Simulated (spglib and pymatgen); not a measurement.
Space group I4/mmm (No. 139); a = b = 3.961 Å, c = 24.154 Å, α = β = γ = 90.00°

```
atom  site  symmetry       x       y       z
----  ----  --------  ------  ------  ------
Sr      4e       4mm  0.0000  0.0000  0.1529
Sr      2a     4/mmm  0.0000  0.0000  0.0000
Co      4e       4mm  0.0000  0.0000  0.4234
Cl      4e       4mm  0.0000  0.0000  0.2989
O       8g      2mm.  0.0000  0.5000  0.0863
O       2b     4/mmm  0.0000  0.0000  0.5000
```

**Question.** Expand the sites to the full conventional cell.

**Answer.** 24 atoms, in fractional coordinates:

| atom | x | y | z |
|---|---|---|---|
| Sr | 0.0000 | 0.0000 | 0.1529 |
| Sr | 0.0000 | 0.0000 | 0.8471 |
| Sr | 0.5000 | 0.5000 | 0.3471 |
| Sr | 0.5000 | 0.5000 | 0.6529 |
| Sr | 0.0000 | 0.0000 | 0.0000 |
| Sr | 0.5000 | 0.5000 | 0.5000 |
| Co | 0.0000 | 0.0000 | 0.4234 |
| Co | 0.0000 | 0.0000 | 0.5766 |
| Co | 0.5000 | 0.5000 | 0.0766 |
| Co | 0.5000 | 0.5000 | 0.9234 |
| Cl | 0.0000 | 0.0000 | 0.2989 |
| Cl | 0.0000 | 0.0000 | 0.7011 |
| Cl | 0.5000 | 0.5000 | 0.2011 |
| Cl | 0.5000 | 0.5000 | 0.7989 |
| O | 0.0000 | 0.5000 | 0.0863 |
| O | 0.0000 | 0.5000 | 0.4137 |
| O | 0.0000 | 0.5000 | 0.5863 |
| O | 0.0000 | 0.5000 | 0.9137 |
| O | 0.5000 | 0.0000 | 0.0863 |
| O | 0.5000 | 0.0000 | 0.4137 |
| O | 0.5000 | 0.0000 | 0.5863 |
| O | 0.5000 | 0.0000 | 0.9137 |
| O | 0.0000 | 0.0000 | 0.5000 |
| O | 0.5000 | 0.5000 | 0.0000 |

The structure is the DFT-relaxed one (GGA, GGA+U or r2SCAN) of Materials Project entry mp-23593. Analysis: spglib and pymatgen, 0.01 Å.
